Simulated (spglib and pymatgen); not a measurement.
Input:

```
LuCo4B
1.0
    2.51074    -4.23466     0.00000
    2.51074     4.23466     0.00000
    0.00000     0.00000     6.72286
Lu Co B
2 8 2
Direct
  0.00000   0.00000   0.50000
  0.00000   0.00000   0.00000
  0.67087   0.32913   0.50000
  0.32913   0.67087   0.50000
  0.00000   0.50000   0.21249
  0.00000   0.50000   0.78751
  0.50000   0.00000   0.78751
  0.50000   0.00000   0.21249
  0.50000   0.50000   0.21826
  0.50000   0.50000   0.78174
  0.66800   0.33200   0.00000
  0.33200   0.66800   0.00000
```

Q: Reduce this cell to its standard setting and name the space group.

A: Orthorhombic, point group mmm, Pearson symbol oS24; the primitive cell holds 12 atoms. Sites, in one of the equivalent choices of origin:

Space group Cmmm (No. 65); a = 5.021 Å, b = 8.469 Å, c = 6.723 Å, α = 90.00°, β = 90.00°, γ = 90.00°

```tsv
atom	site	symmetry	x	y	z
Lu	2d	mmm	0.5000	0.5000	0.5000
Lu	2a	mmm	0.0000	0.0000	0.0000
Co	4j	m2m	0.5000	0.1709	0.5000
Co	8m	..2	0.2500	0.2500	0.2125
Co	4l	mm2	0.0000	0.5000	0.2183
B	4i	m2m	0.0000	0.3320	0.0000
```

Coordinates from mp-1210782 of the Materials Project (computed, not measured). Worked out with spglib and pymatgen to 0.01 Å.
